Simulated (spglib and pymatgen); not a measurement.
## Cs2Ni3S4 in Fmmm

Space group Fmmm (No. 69); a = 5.9751 Å, b = 10.1338 Å, c = 14.6924 Å, α = β = γ = 90.00°

| atom | site | symmetry | x | y | z |
|---|---|---|---|---|---|
| Cs | 8i | mm2 | 0.0000 | 0.0000 | 0.3388 |
| Ni | 4a | mmm | 0.0000 | 0.0000 | 0.0000 |
| Ni | 8e | ..2/m | 0.2500 | 0.2500 | 0.0000 |
| S | 16m | m.. | 0.0000 | 0.1677 | 0.0964 |

Question: List all atoms of the conventional cell.

Answer: 36 atoms, in fractional coordinates:

```
atom       x       y       z
----  ------  ------  ------
Cs    0.0000  0.0000  0.3388
Cs    0.0000  0.0000  0.6612
Cs    0.0000  0.5000  0.1612
Cs    0.0000  0.5000  0.8388
Cs    0.5000  0.0000  0.1612
Cs    0.5000  0.0000  0.8388
Cs    0.5000  0.5000  0.3388
Cs    0.5000  0.5000  0.6612
Ni    0.0000  0.0000  0.0000
Ni    0.0000  0.5000  0.5000
Ni    0.5000  0.0000  0.5000
Ni    0.5000  0.5000  0.0000
Ni    0.2500  0.2500  0.0000
Ni    0.2500  0.2500  0.5000
Ni    0.2500  0.7500  0.0000
Ni    0.2500  0.7500  0.5000
Ni    0.7500  0.2500  0.0000
Ni    0.7500  0.2500  0.5000
Ni    0.7500  0.7500  0.0000
Ni    0.7500  0.7500  0.5000
S     0.0000  0.1677  0.0964
S     0.0000  0.1677  0.9036
S     0.0000  0.3323  0.4036
S     0.0000  0.3323  0.5964
S     0.0000  0.6677  0.4036
S     0.0000  0.6677  0.5964
S     0.0000  0.8323  0.0964
S     0.0000  0.8323  0.9036
S     0.5000  0.1677  0.4036
S     0.5000  0.1677  0.5964
S     0.5000  0.3323  0.0964
S     0.5000  0.3323  0.9036
S     0.5000  0.6677  0.0964
S     0.5000  0.6677  0.9036
S     0.5000  0.8323  0.4036
S     0.5000  0.8323  0.5964
```

The structure is the DFT-relaxed one (GGA, GGA+U or r2SCAN) of Materials Project entry mp-1080141. (spglib and pymatgen; tolerance 0.01 Å.)
